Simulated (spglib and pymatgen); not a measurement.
**SrIn2: a form to analyse**

A powder of SrIn₂ is hexagonal.

Simulated powder pattern, Cu Kα, λ = 1.54184 Å (kinematic, ideal powder, no thermal factors, no anomalous dispersion; the 18 strongest lines at most, above 1 %, up to 2θ = 90°):

| 2θ (°) | I/Imax (%) |
|---|---|
| 21.90 | 12 |
| 23.12 | 19 |
| 30.06 | 100 |
| 35.59 | 96 |
| 39.17 | 34 |
| 42.19 | 13 |
| 47.26 | 28 |
| 53.95 | 13 |
| 58.37 | 14 |
| 60.54 | 26 |
| 60.89 | 15 |
| 63.93 | 17 |
| 66.32 | 14 |
| 72.56 | 8.8 |
| 75.37 | 10 |
| 83.21 | 11 |
| 83.52 | 12 |
| 88.40 | 6.4 |

Question: Assign Miller indices and find the cell.

Answer: Centring P, a = 5.044 Å, b = 5.044 Å, c = 8.115 Å, α = 90.00°, β = 90.00°, γ = 120.00°. Lines: 21.90° (0002), 23.12° (1 0 -1 1), 30.06° (1 0 -1 2), 35.59° (1 1 -2 0), 39.17° (1 0 -1 3), 42.19° (1 1 -2 2), 47.26° (2 0 -2 2), 53.95° (2 0 -2 3), 58.37° (1 1 -2 4), 60.54° (2 1 -3 2), 60.89° (1 0 -1 5), 63.93° (3 0 -3 0), 66.32° (2 1 -3 3), 72.56° (2 0 -2 5), 75.37° (2 2 -4 0), 83.21° (3 1 -4 2), 83.52° (2 1 -3 5), 88.40° (3 1 -4 3). The structure behind the pattern has space group P6₃/mmc (No. 194); the lines alone need not fix it.

Structure: Materials Project mp-20074, relaxed with DFT. (spglib and pymatgen; tolerance 0.01 Å.)
